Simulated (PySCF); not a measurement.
Gas-phase reaction: 2 Si₂H₅ → c-Si₃H₆ + SiH₄

Method: PySCF energies (xtb for GFN2) plus ideal-gas RRHO corrections (1 bar). † marks an energy on the PBE0/def2-TZVP geometry and frequencies; other levels use their own. 6-31G* has spherical d functions here. Open shells (unrestricted): Si₂H₅ (multiplicity 2); the rest are closed-shell singlets. GFN2 has no spin-polarisation term. B3LYP is the form with VWN-RPA correlation. Si₂H₅, c-Si₃H₆: computed as isolated molecules; such fragments, hydroxides, amides, oligomers or adducts are transient or little studied in the gas.

r2SCAN/def2-TZVP† gives ΔH°(298 K) = -144 kJ.

Task: What do PBE0/def2-TZVP, GFN2-xTB, B3LYP/6-31G* give?

Result: PBE0/def2-TZVP: -152 kJ; GFN2-xTB: -78 kJ; B3LYP/6-31G*: -142 kJ. For scale, ΔH°(298 K) is -144 kJ at this level, -169 kJ at ωB97M-V/def2-TZVP†, and runs from -191 to -64 kJ over the 20 levels computed.
